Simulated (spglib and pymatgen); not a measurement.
Space group Fm-3m (No. 225); a = b = c = 8.606 Å, α = β = γ = 90.00°

| atom | site | symmetry | x | y | z |
|---|---|---|---|---|---|
| K | 8c | -43m | 0.2500 | 0.2500 | 0.2500 |
| Na | 4b | m-3m | 0.5000 | 0.5000 | 0.5000 |
| Pd | 4a | m-3m | 0.0000 | 0.0000 | 0.0000 |
| F | 24e | 4m.m | 0.0000 | 0.0000 | 0.2387 |

Q: Decompose the zone-centre vibrations into irreducible representations and say which are IR or Raman active.

A: Point group m-3m, 10 atoms in the primitive cell, 30 modes. Γ = A1g + Eg + T1g + 2T2g + 5T1u + T2u. Acoustic: T1u. IR active: 4T1u. Raman active: A1g + Eg + 2T2g. Silent: T1g + T2u. (Labels as in phonopy's character tables, standard setting.)

Structure: Materials Project mp-1111627, relaxed with DFT. Analysis: spglib and pymatgen, 0.01 Å.
